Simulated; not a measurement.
# Cu(111) / 1 layer Rh(111) / Cu(111): resistance against film thickness, part 2 of 3

Wanted: interface resistance and thickness dependence for Cu(111) / 1 layer Rh(111) / Cu(111).

unnamed code; plane-wave DFT, PBE, PAW files; ballistic transport by layer matching (Landauer), zero bias; PAW set soft_1 (the session's first sound run).

So far. Step 5 (With 4 layers, k-mesh 17×17×1, film layers 4): The conductance of the junction is 8.4e14 S/m², 1.9 % under the 8.5e14 S/m² of the last finished run, within the error estimates, leads' steps apart, of 2.3 and 3.7 %.

## 6. With 5 layers, k-mesh 17×17×1, film layers 5

The stack now holds 5 film layers; the k-mesh follows the cell, and the energies span -0.27 to 0.27 eV.

System of this step: Cu(111) / 5 layers Rh(111) / Cu(111). The cell holds 15 atoms: 10 Cu and 5 Rh. Its edges and angles: a = 2.556 Å, b = 2.556 Å, c = 33.022 Å, α = 90.0°, β = 90.0°, γ = 120.0°. It derives from Cu and Rh. Regions: lead, 10 atoms (10 Cu); films, 5 atoms (5 Rh). The structure is stacked along c, and the current runs across the ab planes.

File input.yaml:

```yaml
crystal:
  lattice:
    - [2.5561627297, 0.0, 0.0]
    - [-1.2780813649, 2.2137018601, 0.0]
    - [0.0, 0.0, 33.0220819866]
  atoms:
    - { symbol: Cu, position: [0.0, 0.0, 0.0316015527] }
    - { symbol: Cu, position: [0.3333333333, 0.6666666667, 0.0948046581] }
    - { symbol: Cu, position: [0.6666666667, 0.3333333333, 0.1580077636] }
    - { symbol: Cu, position: [0.0, 0.0, 0.221210869] }
    - { symbol: Rh, position: [0.3333333333, 0.6666666667, 0.2896093163] }
    - { symbol: Rh, position: [0.6666666667, 0.3333333333, 0.3632031054] }
    - { symbol: Rh, position: [0.0, 0.0, 0.4367968946] }
    - { symbol: Rh, position: [0.3333333333, 0.6666666667, 0.5103906837] }
    - { symbol: Rh, position: [0.6666666667, 0.3333333333, 0.5839844729] }
    - { symbol: Cu, position: [0.0, 0.0, 0.6523829202] }
    - { symbol: Cu, position: [0.3333333333, 0.6666666667, 0.7155860256] }
    - { symbol: Cu, position: [0.6666666667, 0.3333333333, 0.778789131] }
    - { symbol: Cu, position: [0.0, 0.0, 0.8419922364] }
    - { symbol: Cu, position: [0.3333333333, 0.6666666667, 0.9051953419] }
    - { symbol: Cu, position: [0.6666666667, 0.3333333333, 0.9683984473] }
kpoints:
  mp_grid: { grid: [17, 17, 1] }
hamiltonian:
  xc: pbe
  pseudopotentials: { kind: paw, paw: { folder: soft_1 } }
scf:
  occupations: { method: fermi_dirac, width: 0.1 }
output:
  transmission:
    leads: [[0, 1]]
    kmesh: [32, 32]
    e_range: [-0.27, 0.27]
    de: 0.036
  write_potential: true
  write_density: true
  volumetric_format: npy
```

On the command line:

```
> dft run input.yaml --threads 8 --pin off --max-ram 15360MiB --backend cpu --events-out ev --progress --plain --runs-dir out
```

Run time: 87 s. Hardware: 8 threads of Intel Xeon at 2.50GHz (Skylake/Cascade Lake), shared host; peak memory 1.8 GiB.

This step gave:

| Quantity | Value |
| --- | --- |
| free energy | -98265.3766 eV |
| energy at zero smearing | -98265.1938 eV |
| step of the lead's potential | 3 meV |
| estimated errors of the lead's conductance | 0, 2.9, 0 % (band edges, k-mesh, distance from neutral) |
| lead conductance per cell | 0.7890 G₀ |
| conductance of the junction | 8.72e14 S/m² |
| junction conductance per cell | 0.6370 G₀ |
| estimated errors of the junction's conductance | 0.1, 0, 3.9, 1.2, 0.3 % (energy step, band edges, k-mesh, leads' steps, distance from neutral) |
| area resistance that the stack adds (contact term taken off, spin by spin) | 0.2207 fΩ m² |

Per spin. Table of transmission, zone mean by energy, zero at the Fermi level:

```
energy (eV)  transmission, zone mean
     -0.270                    0.601
     -0.234                    0.590
     -0.198                    0.619
     -0.162                    0.626
     -0.126                    0.651
     -0.090                    0.645
     -0.054                    0.646
     -0.018                    0.649
      0.018                    0.627
      0.054                    0.623
      0.090                    0.613
      0.126                    0.597
      0.162                    0.581
      0.198                    0.586
      0.234                    0.590
      0.270                    0.598
```

The conductance of the junction is 8.7e14 S/m², 4.0 % over the 8.4e14 S/m² of the last finished run, no more than the error estimates, leads' steps apart, of 3.7 and 3.9 % together.

## 7. With 6 layers, k-mesh 17×17×1, film layers 6

The stack now holds 6 film layers; the k-mesh follows the cell, and the energies span -0.27 to 0.27 eV.

System of this step: Cu(111) / 6 layers Rh(111) / Cu(111). The cell holds 15 atoms: 9 Cu and 6 Rh. Cell: a = 2.556 Å, b = 2.556 Å, c = 33.365 Å, α = 90.0°, β = 90.0°, γ = 120.0°. It derives from Cu and Rh. Regions: lead, 9 atoms (9 Cu); films, 6 atoms (6 Rh). The structure is stacked along c, and the current runs across the ab planes.

input.yaml, the sections that differ from step 6:

```yaml
crystal:
  lattice:
    - [2.5561627297, 0.0, 0.0]
    - [-1.2780813649, 2.2137018601, 0.0]
    - [0.0, 0.0, 33.3652039966]
  atoms:
    - { symbol: Cu, position: [0.0, 0.0, 0.0312765678] }
    - { symbol: Cu, position: [0.3333333333, 0.6666666667, 0.0938297034] }
    - { symbol: Cu, position: [0.6666666667, 0.3333333333, 0.1563828389] }
    - { symbol: Cu, position: [0.0, 0.0, 0.2189359745] }
    - { symbol: Rh, position: [0.3333333333, 0.6666666667, 0.286631024] }
    - { symbol: Rh, position: [0.6666666667, 0.3333333333, 0.3594679873] }
    - { symbol: Rh, position: [0.0, 0.0, 0.4323049506] }
    - { symbol: Rh, position: [0.3333333333, 0.6666666667, 0.5051419139] }
    - { symbol: Rh, position: [0.6666666667, 0.3333333333, 0.5779788772] }
    - { symbol: Rh, position: [0.0, 0.0, 0.6508158405] }
    - { symbol: Cu, position: [0.3333333333, 0.6666666667, 0.7185108899] }
    - { symbol: Cu, position: [0.6666666667, 0.3333333333, 0.7810640255] }
    - { symbol: Cu, position: [0.0, 0.0, 0.8436171611] }
    - { symbol: Cu, position: [0.3333333333, 0.6666666667, 0.9061702966] }
    - { symbol: Cu, position: [0.6666666667, 0.3333333333, 0.9687234322] }
# kpoints, hamiltonian, scf, output: as in step 6
```

Elapsed: 97 s, on 8 threads; peak memory 1.8 GiB.

This step gave:

```yaml
free_energy: -98042.8881 eV
energy_at_zero_smearing: -98042.6844 eV
fermi_energy: 18.96 eV
step_of_the_lead_s_potential: 5.5 meV
estimated_errors_of_the_lead_s_conductance: 0, 2.9, 0.1 % (band edges, k-mesh, distance from neutral)
conductance_of_the_junction: 8.30e14 S/m²
junction_conductance_per_cell: 0.6059 G₀
estimated_errors_of_the_junction_s_conductance: 0.1, 0, 2.9, 2.6, 0 % (energy step, band edges, k-mesh, leads' steps, distance from neutral)
area_resistance_that_the_stack_adds_contact_term_taken_off_spin_by_spin: 0.2797 fΩ m²
```

Per spin. Transmission, zone mean against energy, zero at the Fermi level:

```
energy (eV)  transmission, zone mean
     -0.270                    0.640
     -0.234                    0.643
     -0.198                    0.647
     -0.162                    0.635
     -0.126                    0.626
     -0.090                    0.619
     -0.054                    0.598
     -0.018                    0.602
      0.018                    0.614
      0.054                    0.612
      0.090                    0.601
      0.126                    0.583
      0.162                    0.611
      0.198                    0.604
      0.234                    0.603
      0.270                    0.664
```

The conductance of the junction is 8.3e14 S/m², 4.9 % under the 8.7e14 S/m² of the last finished run, no more than the error estimates, leads' steps apart, of 3.9 and 2.9 % together.

## 8. With 7 layers, k-mesh 17×17×1, film layers 7

The stack now holds 7 film layers; the k-mesh follows the cell, and the energies span -0.27 to 0.27 eV.

System of this step: Cu(111) / 7 layers Rh(111) / Cu(111). The cell holds 15 atoms: 8 Cu and 7 Rh. Its edges and angles: a = 2.556 Å, b = 2.556 Å, c = 33.708 Å, α = 90.0°, β = 90.0°, γ = 120.0°. It derives from Cu and Rh. Regions: lead, 8 atoms (8 Cu); films, 7 atoms (7 Rh). The structure is stacked along c, and the current runs across the ab planes.

input.yaml, the sections that differ from step 7:

```yaml
crystal:
  lattice:
    - [2.5561627297, 0.0, 0.0]
    - [-1.2780813649, 2.2137018601, 0.0]
    - [0.0, 0.0, 33.7083260066]
  atoms:
    - { symbol: Cu, position: [0.0, 0.0, 0.030958199] }
    - { symbol: Cu, position: [0.3333333333, 0.6666666667, 0.092874597] }
    - { symbol: Cu, position: [0.6666666667, 0.3333333333, 0.154790995] }
    - { symbol: Cu, position: [0.0, 0.0, 0.216707393] }
    - { symbol: Rh, position: [0.3333333333, 0.6666666667, 0.2837133646] }
    - { symbol: Rh, position: [0.6666666667, 0.3333333333, 0.3558089097] }
    - { symbol: Rh, position: [0.0, 0.0, 0.4279044549] }
    - { symbol: Rh, position: [0.3333333333, 0.6666666667, 0.5] }
    - { symbol: Rh, position: [0.6666666667, 0.3333333333, 0.5720955451] }
    - { symbol: Rh, position: [0.0, 0.0, 0.6441910903] }
    - { symbol: Rh, position: [0.3333333333, 0.6666666667, 0.7162866354] }
    - { symbol: Cu, position: [0.6666666667, 0.3333333333, 0.783292607] }
    - { symbol: Cu, position: [0.0, 0.0, 0.845209005] }
    - { symbol: Cu, position: [0.3333333333, 0.6666666667, 0.907125403] }
    - { symbol: Cu, position: [0.6666666667, 0.3333333333, 0.969041801] }
# kpoints, hamiltonian, scf, output: as in step 7
```

It took 77 s on 8 threads; peak memory 1.8 GiB; 7.4 min of CPU time.

Numbers from this step:

```yaml
free_energy: -97820.4015 eV
energy_at_zero_smearing: -97820.1796 eV
fermi_energy: 19.37 eV
step_of_the_lead_s_potential: 6.1 meV
lead_conductance_per_cell: 0.7895 G₀
conductance_of_the_junction: 8.32e14 S/m²
junction_conductance_per_cell: 0.6076 G₀
estimated_errors_of_the_junction_s_conductance: 0.2, 0, 3.4, 3, 0.8 % (energy step, band edges, k-mesh, leads' steps, distance from neutral)
area_resistance_that_the_stack_adds_contact_term_taken_off_spin_by_spin: 0.2769 fΩ m²
```

Per spin. The transmission, zone mean by energy, zero at the Fermi level:

```
energy (eV)  transmission, zone mean
     -0.270                    0.584
     -0.234                    0.583
     -0.198                    0.604
     -0.162                    0.592
     -0.126                    0.588
     -0.090                    0.586
     -0.054                    0.588
     -0.018                    0.602
      0.018                    0.616
      0.054                    0.630
      0.090                    0.629
      0.126                    0.653
      0.162                    0.635
      0.198                    0.621
      0.234                    0.615
      0.270                    0.601
```

The conductance of the junction is 8.3e14 S/m², 0.28 % over the 8.3e14 S/m² of the last finished run, within the error estimates, leads' steps apart, of 2.9 and 3.4 %.

## 9. With 8 layers, k-mesh 17×17×1, film layers 8

The stack now holds 8 film layers; the k-mesh follows the cell, and the energies span -0.27 to 0.27 eV.

System of this step: Cu(111) / 8 layers Rh(111) / Cu(111). The cell holds 18 atoms: 10 Cu and 8 Rh. Cell: a = 2.556 Å, b = 2.556 Å, c = 40.313 Å, α = 90.0°, β = 90.0°, γ = 120.0°. It derives from Cu and Rh. Regions: lead, 10 atoms (10 Cu); films, 8 atoms (8 Rh). The structure is stacked along c, and the current runs across the ab planes.

input.yaml, the sections that differ from step 8:

```yaml
crystal:
  lattice:
    - [2.5561627297, 0.0, 0.0]
    - [-1.2780813649, 2.2137018601, 0.0]
    - [0.0, 0.0, 40.3127424039]
  atoms:
    - { symbol: Cu, position: [0.0, 0.0, 0.0258863328] }
    - { symbol: Cu, position: [0.3333333333, 0.6666666667, 0.0776589983] }
    - { symbol: Cu, position: [0.6666666667, 0.3333333333, 0.1294316638] }
    - { symbol: Cu, position: [0.0, 0.0, 0.1812043294] }
    - { symbol: Rh, position: [0.3333333333, 0.6666666667, 0.2372327462] }
    - { symbol: Rh, position: [0.6666666667, 0.3333333333, 0.2975169143] }
    - { symbol: Rh, position: [0.0, 0.0, 0.3578010823] }
    - { symbol: Rh, position: [0.3333333333, 0.6666666667, 0.4180852504] }
    - { symbol: Rh, position: [0.6666666667, 0.3333333333, 0.4783694185] }
    - { symbol: Rh, position: [0.0, 0.0, 0.5386535866] }
    - { symbol: Rh, position: [0.3333333333, 0.6666666667, 0.5989377547] }
    - { symbol: Rh, position: [0.6666666667, 0.3333333333, 0.6592219228] }
    - { symbol: Cu, position: [0.0, 0.0, 0.7152503396] }
    - { symbol: Cu, position: [0.3333333333, 0.6666666667, 0.7670230051] }
    - { symbol: Cu, position: [0.6666666667, 0.3333333333, 0.8187956706] }
    - { symbol: Cu, position: [0.0, 0.0, 0.8705683362] }
    - { symbol: Cu, position: [0.3333333333, 0.6666666667, 0.9223410017] }
    - { symbol: Cu, position: [0.6666666667, 0.3333333333, 0.9741136672] }
# kpoints, hamiltonian, scf, output: as in step 8
```

Wall time 93 s (8 threads); peak memory 2.4 GiB; 9.3 min of CPU time.

Numbers from this step:

```yaml
free_energy: -117473.4822 eV
energy_at_zero_smearing: -117473.2298 eV
fermi_energy: 19.24 eV
step_of_the_lead_s_potential: 3.5 meV
conductance_of_the_junction: 8.71e14 S/m²
junction_conductance_per_cell: 0.6360 G₀
estimated_errors_of_the_junction_s_conductance: 0, 0, 3, 1.7, 1.1 % (energy step, band edges, k-mesh, leads' steps, distance from neutral)
area_resistance_that_the_stack_adds_contact_term_taken_off_spin_by_spin: 0.2232 fΩ m²
```

Per spin. Table of transmission, zone mean by energy, zero at the Fermi level:

```
energy (eV)  transmission, zone mean
     -0.270                    0.572
     -0.234                    0.579
     -0.198                    0.587
     -0.162                    0.619
     -0.126                    0.645
     -0.090                    0.653
     -0.054                    0.658
     -0.018                    0.647
      0.018                    0.630
      0.054                    0.601
      0.090                    0.578
      0.126                    0.565
      0.162                    0.575
      0.198                    0.592
      0.234                    0.577
      0.270                    0.598
```

The conductance of the junction is 8.7e14 S/m², 4.7 % over the 8.3e14 S/m² of the last finished run, no more than the error estimates, leads' steps apart, of 3.4 and 3 % together.

## 10. With 9 layers, k-mesh 17×17×1, film layers 9

The stack now holds 9 film layers; the k-mesh follows the cell, and the energies span -0.27 to 0.27 eV.

System of this step: Cu(111) / 9 layers Rh(111) / Cu(111). The cell holds 18 atoms: 9 Cu and 9 Rh. Cell: a = 2.556 Å, b = 2.556 Å, c = 40.656 Å, α = 90.0°, β = 90.0°, γ = 120.0°. It derives from Cu and Rh. Regions: lead, 9 atoms (9 Cu); films, 9 atoms (9 Rh). The structure is stacked along c, and the current runs across the ab planes.

input.yaml, the sections that differ from step 9:

```yaml
crystal:
  lattice:
    - [2.5561627297, 0.0, 0.0]
    - [-1.2780813649, 2.2137018601, 0.0]
    - [0.0, 0.0, 40.6558644139]
  atoms:
    - { symbol: Cu, position: [0.0, 0.0, 0.0256678607] }
    - { symbol: Cu, position: [0.3333333333, 0.6666666667, 0.0770035821] }
    - { symbol: Cu, position: [0.6666666667, 0.3333333333, 0.1283393035] }
    - { symbol: Cu, position: [0.0, 0.0, 0.1796750249] }
    - { symbol: Rh, position: [0.3333333333, 0.6666666667, 0.2352305805] }
    - { symbol: Rh, position: [0.6666666667, 0.3333333333, 0.2950059702] }
    - { symbol: Rh, position: [0.0, 0.0, 0.3547813599] }
    - { symbol: Rh, position: [0.3333333333, 0.6666666667, 0.4145567496] }
    - { symbol: Rh, position: [0.6666666667, 0.3333333333, 0.4743321393] }
    - { symbol: Rh, position: [0.0, 0.0, 0.534107529] }
    - { symbol: Rh, position: [0.3333333333, 0.6666666667, 0.5938829187] }
    - { symbol: Rh, position: [0.6666666667, 0.3333333333, 0.6536583084] }
    - { symbol: Rh, position: [0.0, 0.0, 0.7134336981] }
    - { symbol: Cu, position: [0.3333333333, 0.6666666667, 0.7689892537] }
    - { symbol: Cu, position: [0.6666666667, 0.3333333333, 0.8203249751] }
    - { symbol: Cu, position: [0.0, 0.0, 0.8716606965] }
    - { symbol: Cu, position: [0.3333333333, 0.6666666667, 0.9229964179] }
    - { symbol: Cu, position: [0.6666666667, 0.3333333333, 0.9743321393] }
# kpoints, hamiltonian, scf, output: as in step 9
```

Wall time 99 s (8 threads); peak memory 2.5 GiB.

Numbers from this step:

```
free energy                                                                : -117250.9956 eV
energy at zero smearing                                                    : -117250.7252 eV
Fermi energy                                                               : 19.57 eV
step of the lead's potential                                               : 5.1 meV
conductance of the junction                                                : 8.09e14 S/m²
junction conductance per cell                                              : 0.5910 G₀
estimated errors of the junction's conductance                             : 0.3, 0, 2.9, 2.8, 0.5 % (energy step, band edges, k-mesh, leads' steps, distance from neutral)
area resistance that the stack adds (contact term taken off, spin by spin) : 0.3106 fΩ m²
```

Per spin. Table of transmission, zone mean by energy, zero at the Fermi level:

```
energy (eV)  transmission, zone mean
     -0.270                    0.604
     -0.234                    0.602
     -0.198                    0.632
     -0.162                    0.609
     -0.126                    0.605
     -0.090                    0.607
     -0.054                    0.603
     -0.018                    0.591
      0.018                    0.607
      0.054                    0.561
      0.090                    0.577
      0.126                    0.604
      0.162                    0.611
      0.198                    0.673
      0.234                    0.639
      0.270                    0.620
```

The conductance of the junction is 8.1e14 S/m², 7.1 % under the 8.7e14 S/m² of the last finished run.

## 11. With 10 layers, k-mesh 17×17×1, film layers 10

The stack now holds 10 film layers; the k-mesh follows the cell, and the energies span -0.27 to 0.27 eV.

System of this step: Cu(111) / 10 layers Rh(111) / Cu(111). The cell holds 18 atoms: 8 Cu and 10 Rh. Cell: a = 2.556 Å, b = 2.556 Å, c = 40.999 Å, α = 90.0°, β = 90.0°, γ = 120.0°. It derives from Cu and Rh. Regions: lead, 8 atoms (8 Cu); films, 10 atoms (10 Rh). The structure is stacked along c, and the current runs across the ab planes.

input.yaml, the sections that differ from step 10:

```yaml
crystal:
  lattice:
    - [2.5561627297, 0.0, 0.0]
    - [-1.2780813649, 2.2137018601, 0.0]
    - [0.0, 0.0, 40.9989864239]
  atoms:
    - { symbol: Cu, position: [0.0, 0.0, 0.0254530454] }
    - { symbol: Cu, position: [0.3333333333, 0.6666666667, 0.0763591363] }
    - { symbol: Cu, position: [0.6666666667, 0.3333333333, 0.1272652272] }
    - { symbol: Cu, position: [0.0, 0.0, 0.1781713181] }
    - { symbol: Rh, position: [0.3333333333, 0.6666666667, 0.2332619272] }
    - { symbol: Rh, position: [0.6666666667, 0.3333333333, 0.2925370545] }
    - { symbol: Rh, position: [0.0, 0.0, 0.3518121818] }
    - { symbol: Rh, position: [0.3333333333, 0.6666666667, 0.4110873091] }
    - { symbol: Rh, position: [0.6666666667, 0.3333333333, 0.4703624364] }
    - { symbol: Rh, position: [0.0, 0.0, 0.5296375636] }
    - { symbol: Rh, position: [0.3333333333, 0.6666666667, 0.5889126909] }
    - { symbol: Rh, position: [0.6666666667, 0.3333333333, 0.6481878182] }
    - { symbol: Rh, position: [0.0, 0.0, 0.7074629455] }
    - { symbol: Rh, position: [0.3333333333, 0.6666666667, 0.7667380728] }
    - { symbol: Cu, position: [0.6666666667, 0.3333333333, 0.8218286819] }
    - { symbol: Cu, position: [0.0, 0.0, 0.8727347728] }
    - { symbol: Cu, position: [0.3333333333, 0.6666666667, 0.9236408637] }
    - { symbol: Cu, position: [0.6666666667, 0.3333333333, 0.9745469546] }
# kpoints, hamiltonian, scf, output: as in step 10
```

Elapsed: 98 s, on 8 threads; peak memory 2.5 GiB; 9.7 min of CPU time.

Numbers from this step:

```yaml
free_energy: -117028.5083 eV
energy_at_zero_smearing: -117028.2186 eV
fermi_energy: 19.90 eV
step_of_the_lead_s_potential: 6 meV
lead_conductance_per_cell: 0.7896 G₀
conductance_of_the_junction: 8.50e14 S/m²
junction_conductance_per_cell: 0.6211 G₀
estimated_errors_of_the_junction_s_conductance: 0.2, 0.1, 3.7, 4.2, 0.6 % (energy step, band edges, k-mesh, leads' steps, distance from neutral)
area_resistance_that_the_stack_adds_contact_term_taken_off_spin_by_spin: 0.2508 fΩ m²
```

[end of part 2 of 3]

[Logs are printed without paths, hosts, clocks, repeated set-up lines and the standing remarks that a program may print on its own settings, such as how far it seeks lower states.]

[Hosts, paths, dates, database ids (printed as entryN), source tags and the programs' standing remarks are cut or masked in the printed files.]
